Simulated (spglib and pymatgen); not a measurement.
Space group P-3m1 (No. 164); a = b = 5.927 Å, c = 8.106 Å, α = β = 90.00°, γ = 120.00°

| atom | site | symmetry | x | y | z |
|---|---|---|---|---|---|
| Cs | 1a | -3m. | 0.0000 | 0.0000 | 0.0000 |
| Sc | 1b | -3m. | 0.0000 | 0.0000 | 0.5000 |
| W | 2d | 3m. | 0.3333 | 0.6667 | 0.2736 |
| O | 6i | .m. | 0.1642 | 0.3284 | 0.3434 |
| O | 2d | 3m. | 0.3333 | 0.6667 | 0.0541 |

### Question
List all atoms of the conventional cell.

### Answer
12 atoms, in fractional coordinates:

| atom | x | y | z |
|---|---|---|---|
| Cs | 0.0000 | 0.0000 | 0.0000 |
| Sc | 0.0000 | 0.0000 | 0.5000 |
| W | 0.3333 | 0.6667 | 0.2736 |
| W | 0.6667 | 0.3333 | 0.7264 |
| O | 0.1642 | 0.3284 | 0.3434 |
| O | 0.1642 | 0.8358 | 0.3434 |
| O | 0.3284 | 0.1642 | 0.6566 |
| O | 0.6716 | 0.8358 | 0.3434 |
| O | 0.8358 | 0.1642 | 0.6566 |
| O | 0.8358 | 0.6716 | 0.6566 |
| O | 0.3333 | 0.6667 | 0.0541 |
| O | 0.6667 | 0.3333 | 0.9459 |

Structure: Materials Project mp-1213157, relaxed with DFT. Worked out with spglib and pymatgen to 0.01 Å.
